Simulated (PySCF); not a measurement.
Ligands exchanged one at a time, Sn Br-C2H5. Isolated molecules, 0 K electronic values unless said otherwise. One relaxed conformer stands for each flexible species; it need not be the lowest. Strings in code marks are SMILES.

Method: PySCF with PBE-D3(BJ)/def2-TZVP // B3LYP-D3(BJ)/def2-SVP. All candidates: neutral, multiplicity 1. Excitations are Tamm–Dancoff values on a coarser integration grid. The basis has no diffuse functions, so Rydberg states are missing or too high.

LUMO: -2.25 eV
HOMO: -6.53 eV
T1 excitation (TDA): 4.04 eV

Problem. Name which member has these values.
(A) `C[CH2][Sn]([Br])([Br])[Br]` (C–C–Sn–Br torsion 60°)
(B) `C[CH2][Sn]([Br])([Br])[CH2]C` (C–C–Sn–Br torsion 165°, Br–Sn–C–C torsion -58°)
(C) `C[CH2][Sn]([CH2]C)([CH2]C)[CH2]C`

Solution. B, `C[CH2][Sn]([Br])([Br])[CH2]C` (C–C–Sn–Br torsion 165°, Br–Sn–C–C torsion -58°). The others give `C[CH2][Sn]([CH2]C)([CH2]C)[CH2]C`: -0.27 eV, -5.83 eV, 5.39 eV; `C[CH2][Sn]([Br])([Br])[Br]` (C–C–Sn–Br torsion 60°): -3.48 eV, -7.13 eV, 3.48 eV
